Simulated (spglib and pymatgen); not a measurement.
**EuMg$_{5}$: one structure**

Space group P6₃/mmc (No. 194); a = b = 10.517 Å, c = 10.844 Å, α = β = 90.00°, γ = 120.00°

```
atom  site  symmetry       x       y       z
----  ----  --------  ------  ------  ------
Eu      6h       mm2  0.1951  0.3902  0.2500
Mg      2a      -3m.  0.0000  0.0000  0.0000
Mg      4f       3m.  0.6667  0.3333  0.0031
Mg      6g     .2/m.  0.5000  0.5000  0.5000
Mg      6h       mm2  0.5685  0.1370  0.2500
Mg     12k       .m.  0.3231  0.1616  0.0900
```

Primitive lattice vectors (Å):
```
10.5167   0.0000   0.0000
-5.2584   9.1077   0.0000
 0.0000   0.0000  10.8445
```

Question: Give the reciprocal lattice vectors (with 2π) and the volume of the Brillouin zone.

Answer: rows in 1/Å:
```
0.5974  0.3449  0.0000
0.0000  0.6899  0.0000
0.0000  0.0000  0.5794
```

Zone volume 0.2388 Å⁻³.

Question: Reduce the Γ-centred 4×4×4 Monkhorst–Pack mesh by symmetry and time reversal: how many points are left?

Answer: 12 of 64.

Question: Which high-symmetry points and path would a band plot use?

Answer: This is not unique; one that fits is the path of Hinuma et al. (seekpath, lattice type hP2): Γ–M, M–K, K–Γ, Γ–A, A–L, L–H, H–A, L–M, H–K.

```
point      k1      k2      k3
-----  ------  ------  ------
Γ      0.0000  0.0000  0.0000
M      0.5000  0.0000  0.0000
K      0.3333  0.3333  0.0000
A      0.0000  0.0000  0.5000
L      0.5000  0.0000  0.5000
H      0.3333  0.3333  0.5000
```

The structure is the DFT-relaxed one (GGA, GGA+U or r2SCAN) of Materials Project entry mp-1198512. Worked out with spglib and pymatgen to 0.01 Å.
